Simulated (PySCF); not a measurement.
Gas-phase reaction: 2 BI3 + 2 BCl2 ⇌ 3 I2 + 4 BCl

Computed with PySCF (xtb for GFN2) and rigid-rotor harmonic-oscillator thermochemistry at 1 bar. † marks an energy on the PBE0/def2-TZVP geometry and frequencies; other levels use their own. Open shells (unrestricted): BCl2 (multiplicity 2); the rest are closed-shell singlets. GFN2 has no spin-polarisation term. I: scalar-relativistic def2 core potential, no spin-orbit coupling. The harmonic model lacks anharmonicity and excited electronic states, which grow with temperature; levels with a mode under 35 cm⁻¹ are left out. Soft modes under 120 cm⁻¹ make the harmonic entropy rough for BI3.

| level | ΔE electronic, kJ | ΔH°(298 K), kJ | ΔS°(298 K), J/K | ΔG°(1800 K), kJ |
|---|---|---|---|---|
| BLYP/def2-TZVP† | 899 | 882 | 394 | 190 |
| GFN2-xTB | 911 | 903 | 383 | 241 |
| HF/def2-TZVP† | 910 | 893 | 394 | 202 |
| PBE/def2-SVP | 1108 | 1092 | 394 | 400 |
| LDA/def2-TZVP† | 1187 | 1171 | 394 | 479 |
ΔH° is lowest at BLYP/def2-TZVP† and highest at LDA/def2-TZVP†. No reference value is set beside these.
